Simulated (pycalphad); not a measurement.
# Effect of Mg content in Y-Mg

All values are pycalphad results on the COST 507 light-alloy database (1999) (1 atm), not direct measurements. No gas phase is included, though pure Mg would boil below 1648 K. These are 1990s assessments: newer ones move some temperatures and phases. Amounts are mole fractions of atoms. Kinetics are ignored, which matters at the lower temperatures.

### Question
One of these alloys has its liquidus at 1648 K, its solidus at 1524 K, and holds hcp 0.70, MGY_GAMMA 0.30 at 610 K. Which?
A) Y-32.1Mg (at.%)
B) Y-16.05Mg (at.%)
C) Y-64.2Mg (at.%)
D) Y-96.3Mg (at.%)

### Answer
B, Y-16.05Mg (at.%). The others: Y-32.1Mg (at.%), liquidus 1486, solidus 1317; Y-64.2Mg (at.%), liquidus 1160, solidus 1058; Y-96.3Mg (at.%), liquidus 892, solidus 854

Database names, with the compositions (at.%) that they take in these runs: MGY_GAMMA: Mg 50-53 Y 47-50.
